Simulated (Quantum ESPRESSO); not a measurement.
Converging the k-point mesh: CsBr (P4mm, 2 atoms in the cell)

```yaml
crystal:
  lattice:
    - [4.26855, 0.00000, 0.00000]
    - [0.00000, 4.26855, 0.00000]
    - [0.00000, 0.00000, 4.26855]
  atoms:
    - { symbol: Cs, position: [0.00000, 0.00000, 0.01171] }
    - { symbol: Br, position: [0.50000, 0.50000, 0.50000] }
```

Level of theory: PBE, SSSP 1.1.2 efficiency (PBE) pseudopotentials (plane waves; Quantum ESPRESSO).

Base settings: ecutwfc = 40 Ry; ecutrho = 320 Ry; occupations = smearing; smearing = fermi-dirac; degauss = 0.00147 Ry; potentials = {Cs: Cs_pbe_v1.uspp.F.UPF, Br: br_pbe_v1.4.uspp.F.UPF}; K_POINTS = automatic 3 3 3 0 0 0; conv_thr = 1e-08 Ry; mixing_beta = 0.3.

The second cell is the first with its lattice scaled by 0.98.

Only quantities that move along the ladder and can be compared are tabulated.

The count of work is k-points × plane waves × bands × iterations; it is no time. Core times come from one kind of shared machine, to one figure; runs under 30 s give none.

The starting cell has typed, rounded lattice constants, without a prior relaxation at this level. Its lattice was rescaled by up to half a per cent. One atom was moved a little off its site on purpose.

```csv
K_POINTS,free energy less the last step's (meV/atom),energy of the compressed cell less the first (meV/atom),pressure (GPa),largest difference of a force vector from the last step's (eV/Å),gap on the mesh (eV),count of work / last,core time / last (rough)
automatic 2 2 2 0 0 0,81.92,40.64,2.12,0.020,4.524,0.015,–
automatic 3 3 3 0 0 0,5.36,27.16,1.28,0.001,4.570,0.017,–
automatic 4 4 4 0 0 0,0.59,26.36,1.23,0.000,4.575,0.044,–
automatic 5 5 5 0 0 0,0.08,26.25,1.23,0.000,4.576,0.044,–
automatic 6 6 6 0 0 0,0.01,26.23,1.22,0.000,4.576,0.099,0.2
automatic 7 7 7 0 0 0,0.00,26.23,1.22,0.000,4.576,0.098,0.2
automatic 8 8 8 0 0 0,0.00,26.23,1.22,0.000,4.576,0.19,0.3
automatic 9 9 9 0 0 0,0.00,26.23,1.22,0.000,4.576,0.18,0.3
automatic 10 10 10 0 0 0,0.00,26.23,1.22,0.000,4.576,0.31,0.4
automatic 11 11 11 0 0 0,0.00,26.23,1.22,0.000,4.576,0.31,0.3
automatic 12 12 12 0 0 0,0.00,26.23,1.22,0.000,4.576,0.48,0.6
automatic 14 14 14 0 0 0,0.00,26.23,1.22,0.000,4.576,0.71,0.8
automatic 15 15 15 0 0 0,0.00,26.23,1.22,0.000,4.576,0.71,0.7
automatic 17 17 17 0 0 0,0.00,26.23,1.22,0.000,4.576,1.0,1
```

Coarsest K_POINTS that holds the pressure within 0.2 GPa of the last step, with all finer ones: automatic 3 3 3 0 0 0, at 0.017 of the last step's count of work; the step before is off by 0.90 GPa.

Coarsest K_POINTS that holds the free energy within 5 meV/atom of the last step, with all finer ones: automatic 4 4 4 0 0 0, at 0.044 of the last step's count of work; the step before is off by 5.4 meV/atom.

Coarsest K_POINTS that holds the forces within 0.005 eV/Å of the last step, with all finer ones: automatic 3 3 3 0 0 0, at 0.017 of the last step's count of work; the step before is off by 0.020 eV/Å.

The energy difference between the two cells stays within 1 meV/atom of the last step's from automatic 3 3 3 0 0 0 on, the total only from automatic 4 4 4 0 0 0 on: much of the error is common to both cells and cancels.
